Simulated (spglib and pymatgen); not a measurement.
HoPt2 structure problem

```
CELL_PARAMETERS angstrom
      0.00000     3.81148     3.81148
      3.81148     0.00000     3.81148
      3.81148     3.81148     0.00000
ATOMIC_POSITIONS crystal
  Ho 0.00000 0.00000 0.00000
  Ho 0.25000 0.25000 0.25000
  Pt 0.62500 0.62500 0.62500
  Pt 0.12500 0.62500 0.62500
  Pt 0.62500 0.62500 0.12500
  Pt 0.62500 0.12500 0.62500
```

Q: Convert this structure to an XYZ file.

A: 
```xyz
6
Lattice="0.0000 3.8115 3.8115 3.8115 0.0000 3.8115 3.8115 3.8115 0.0000" Properties=species:S:1:pos:R:3 pbc="T T T"
Ho     0.0000     0.0000     0.0000
Ho     1.9057     1.9057     1.9057
Pt     4.7643     4.7643     4.7643
Pt     4.7643     2.8586     2.8586
Pt     2.8586     2.8586     4.7643
Pt     2.8586     4.7643     2.8586
```

The structure is the DFT-relaxed one (GGA, GGA+U or r2SCAN) of Materials Project entry mp-2579. By spglib and pymatgen, symprec 0.01 Å.
